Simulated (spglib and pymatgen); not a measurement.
Space group C2/c (No. 15); a = 13.7981 Å, b = 5.2840 Å, c = 14.8168 Å, α = 90.00°, β = 91.93°, γ = 90.00°

| atom | site | symmetry | x | y | z |
|---|---|---|---|---|---|
| Ba | 8f | 1 | 0.1913 | 0.0405 | 0.1180 |
| Ca | 4e | 2 | 0.0000 | 0.5606 | 0.2500 |
| Mg | 4b | -1 | 0.0000 | 0.5000 | 0.0000 |
| Al | 8f | 1 | 0.1161 | 0.0052 | 0.3783 |
| F | 8f | 1 | 0.2401 | 0.0429 | 0.4211 |
| F | 8f | 1 | 0.0785 | 0.1883 | 0.4757 |
| F | 8f | 1 | 0.3871 | 0.2130 | 0.0505 |
| F | 8f | 1 | 0.0065 | 0.0627 | 0.6588 |
| F | 8f | 1 | 0.3405 | 0.3017 | 0.2150 |
| F | 8f | 1 | 0.1263 | 0.2797 | 0.3055 |
| F | 8f | 1 | 0.0656 | 0.4466 | 0.1193 |

Primitive lattice vectors (Å):
```
 6.8991  -2.6420   0.0000
 6.8991   2.6420   0.0000
-0.4982   0.0000  14.8084
```

Give the reciprocal lattice vectors (with 2π) and the volume of the Brillouin zone.

rows in 1/Å:
```
 0.4554  -1.1891   0.0153
 0.4554   1.1891   0.0153
 0.0000   0.0000   0.4243
```

Zone volume 0.4595 Å⁻³.

How many irreducible k-points remain of a Γ-centred 9×9×3 mesh, with time reversal?

70 of 243.

The structure is the DFT-relaxed one (GGA, GGA+U or r2SCAN) of Materials Project entry mp-540862. (spglib and pymatgen; tolerance 0.01 Å.)
